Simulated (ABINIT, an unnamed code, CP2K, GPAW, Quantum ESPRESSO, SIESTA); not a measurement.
**Ta3N (P1, 4 atoms in the cell) computed with different codes at matched settings**

Self-consistent single point.

```xyz
4
Lattice="3.0322 0.0000 0.0000 -1.5161 2.6260 0.0000 0.0000 0.0000 7.5241" Properties=species:S:1:pos:R:3 pbc="T T T"
Ta     0.0921    -0.0156     3.7161
Ta    -0.0153     1.7605     1.2565
Ta     1.5095     0.8166     6.2761
N     -0.0702     0.0645     0.0375
```

All programs got the same cell, k-point mesh and kind of occupations (in the unnamed code's words: kpoints.mp_grid.grid = 8 8 3; scf.occupations.method = fermi_dirac; scf.occupations.width = 0.1 eV); potentials, basis and cutoffs are each program's usual ones.

```csv
code,model,pressure (GPa),largest force (eV/Å),k-points,cutoff
ABINIT,"PBEsol, norm-conserving pseudopotentials (PseudoDojo nc-sr-04 PBEsol standard)",-4.70,1.626,98,1143 eV
GPAW,"PBEsol, GPAW PAW datasets PBEsol (made by gpaw-setup)",–,1.685,98,900 eV
unnamed code,"PBEsol, PAW files made with PBE",-4.78,1.650,98,420 eV
Quantum ESPRESSO,"PBEsol, GBRV 1.5 ultrasoft (PBESOL) pseudopotentials",-6.30,1.675,98,40 Ry
CP2K,"PBEsol, GPW, DZVP-MOLOPT-SR-GTH basis, GTH-PBE potentials (GTH_POTENTIALS)",-5.41,1.611,98,grid 500 Ry
SIESTA,"GGA PBEsol, numerical atomic orbitals TZP, PseudoDojo PBEsol standard norm-conserving potentials (rewritten from UPF to PSML)",-7.14,1.717,110,grid 300 Ry
```

Size of the force on each atom (eV/Å): Sizes of forces hide their directions.

```
code                Ta1    Ta2    Ta3     N4
----------------  -----  -----  -----  -----
ABINIT            0.671  0.883  1.299  1.626
GPAW              0.672  0.934  1.350  1.685
unnamed           0.671  0.898  1.314  1.650
Quantum ESPRESSO  0.673  0.937  1.350  1.675
CP2K              0.675  0.814  1.243  1.611
SIESTA            0.651  1.151  1.516  1.717
```

A dash marks a value that a program does not give, or that is left out as unsure.

The spread over the programs that give each value: pressure within 2.44 GPa; largest force within 0.106 eV/Å.

The starting cell comes from a database of computed structures (which also holds hypothetical and non-ambient phases and stackings), without a prior relaxation at this level. Its atoms were displaced at random from the sites of space group no. 164. On the unnamed code's run: Spin-orbit coupling is off. Spin polarisation is off. In the base run, with a pressure of about -5 GPa the cell is away from its equilibrium volume at this level. In the base run, forces exceed 1 eV/Å.

### Question
Why do the programs differ, and what cannot be compared?

### Answer
Differences of this kind can come from the potentials, where these differ, and from what each basis and cutoff leave unconverged. The zero of total energies and Fermi levels follows the potentials and each program's conventions, so they are not compared here. CP2K and SIESTA use small atom-centred bases, whose incompleteness enters pressures, forces and empty levels differently from a plane-wave cutoff. The unnamed code's pressure is given at a fixed set of plane waves, as the other plane-wave codes print theirs; with its correction for the finite basis it is -4.65 GPa. The pressure of GPAW is left out: its cutoff lies under the one at which its stress was checked. The programs reduce the same mesh by symmetry to different extents, which changes the work and not the result. In the pressure, Quantum ESPRESSO (by 1.52) and SIESTA (by 2.37) lie more than 1 GPa from the median of the plane-wave programs. In the force vectors, CP2K (by 0.113) and SIESTA (by 0.257) lie more than 0.08 eV/Å from the median of the plane-wave programs.

Left out of this page: FLEUR (not drawn, or without a comparable value).

The unnamed code is a first-principles code.

Keys are those of the unnamed code.
